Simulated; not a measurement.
Cell A: W (bcc, Im-3m), 1 atom in the cell; spin state with r2SCAN: run without spin, k-point mesh 26×26×26 on the run's own vectors.
W has the cubic space group Im-3m (No. 229), the bcc (W type) structure, Pearson symbol cI2. Cell: a = b = c = 3.169 Å, α = β = γ = 90.00°. W on 2a is surrounded by 8 W at 2.744 Å and 6 W at 3.169 Å. (Neighbours: up to the widest gap in distance over summed covalent radii, below 1.35, at either atom.)
(The calculation used a cell of 1 atom; values per cell refer to that cell.)

Cell B: W (Pm-3n), 8 atoms in the cell, the relaxed perfect crystal repeated, atoms not moved again; this is a structure built by hand that this text hasn't matched to a measured one; spin state with r2SCAN: run without spin, k-point mesh 9×9×9 on the run's own vectors.

Cell C: a supercell of 8 sites of W (Pm-3n) with O off the lattice sites (5 W at 1.93–2.55 Å); the host is a structure built by hand that this text hasn't matched to a measured one; spin state with r2SCAN: run without spin, k-point mesh 9×9×9.
```
W8O
1.0
    5.05402     0.00000     0.00000
    0.00000     5.05402     0.00000
    0.00000     0.00000     5.05402
W O
8 1
Cartesian
 -0.09169   5.06421   5.04281
  2.49103   2.44125   2.51578
  1.30711   4.76392   2.51581
  3.73935  -0.00707   2.51594
  2.51643   1.16996  -0.01123
  2.41354   3.72060   5.04274
 -0.19947   2.66804   1.20572
 -0.19935   2.66801   3.82596
  0.71240   1.54167   2.51578
```

Computed with an electronic-structure code (plane waves, PAW), the program's default PAW set, cutoff 500 eV. The structures are at rest with r2SCAN, within the held lattices. Neutral cells; Fermi-Dirac smearing of at most 0.10 eV in the solids, energies taken to zero width. No structure search was made; lower ones may exist. The runs are scalar-relativistic, without spin-orbit coupling. No Hubbard U is applied. No correction for cell size. A dispersion term ran beside these levels; it doesn't touch the electrons. Both spins, broadened by a Gaussian of 0.2 eV on the run's mesh.

Task: Order them by density of states at the Fermi level (states/eV per atom) (lowest first) at the level r2SCAN.

Result: B (0.35), A (0.41), C (0.51)

The program is an electronic-structure code.
